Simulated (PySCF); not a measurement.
Gas-phase reaction: GeO2 + F2O → GeF2 + O3

Computed with PySCF (xtb for GFN2) and rigid-rotor harmonic-oscillator thermochemistry at 1 bar. † marks an energy on the PBE0/def2-TZVP geometry and frequencies; other levels use their own. CCSD(T) freezes the core. 6-31G* has spherical d functions here. All species are closed-shell singlets. Ge: all electrons, no relativistic terms. GeO2: computed as isolated molecules; such fragments, hydroxides, amides, oligomers or adducts are transient or little studied in the gas. CCSD(T) isn't extrapolated to the basis-set limit; its ΔH°(298 K) is -324.7 kJ in def2-SVP and -302.2 kJ in def2-TZVPP. The harmonic model lacks anharmonicity and excited electronic states, which grow with temperature; levels with a mode under 35 cm⁻¹ are left out. Strong static correlation: O3. Warning, large T1 diagnostic: GeO2, O3 (CCSD(T)/def2-TZVPP†).

ΔH° and ΔS° at 298 K: BLYP/def2-TZVP† -310 kJ, 18 J/K; CCSD(T)/def2-TZVPP† -302 kJ, 18 J/K; GFN2-xTB -251 kJ, 21 J/K; HF/6-31G* -317 kJ, 17 J/K; PBE/def2-TZVP† -311 kJ, 18 J/K; LDA/def2-TZVP† -323 kJ, 18 J/K.

Problem. With the heat capacities included, give log10 K (1 bar) at 500, 600, 1000, 1800, 2000 K from BLYP/def2-TZVP†, CCSD(T)/def2-TZVPP†, GFN2-xTB, HF/6-31G*, PBE/def2-TZVP†, LDA/def2-TZVP†.

Solution. 
```json
[
 {"T (K)": "500", "BLYP/def2-TZVP†": "33.3", "CCSD(T)/def2-TZVPP†": "32.5", "GFN2-xTB": "27.3", "HF/6-31G*": "34.0", "PBE/def2-TZVP†": "33.4", "LDA/def2-TZVP†": "34.7"},
 {"T (K)": "600", "BLYP/def2-TZVP†": "27.8", "CCSD(T)/def2-TZVPP†": "27.2", "GFN2-xTB": "23.0", "HF/6-31G*": "28.5", "PBE/def2-TZVP†": "27.9", "LDA/def2-TZVP†": "29.1"},
 {"T (K)": "1000", "BLYP/def2-TZVP†": "17.0", "CCSD(T)/def2-TZVPP†": "16.6", "GFN2-xTB": "14.1", "HF/6-31G*": "17.4", "PBE/def2-TZVP†": "17.0", "LDA/def2-TZVP†": "17.7"},
 {"T (K)": "1800", "BLYP/def2-TZVP†": "9.7", "CCSD(T)/def2-TZVPP†": "9.5", "GFN2-xTB": "8.2", "HF/6-31G*": "9.9", "PBE/def2-TZVP†": "9.7", "LDA/def2-TZVP†": "10.1"},
 {"T (K)": "2000", "BLYP/def2-TZVP†": "8.8", "CCSD(T)/def2-TZVPP†": "8.6", "GFN2-xTB": "7.4", "HF/6-31G*": "8.9", "PBE/def2-TZVP†": "8.8", "LDA/def2-TZVP†": "9.1"}
]
```
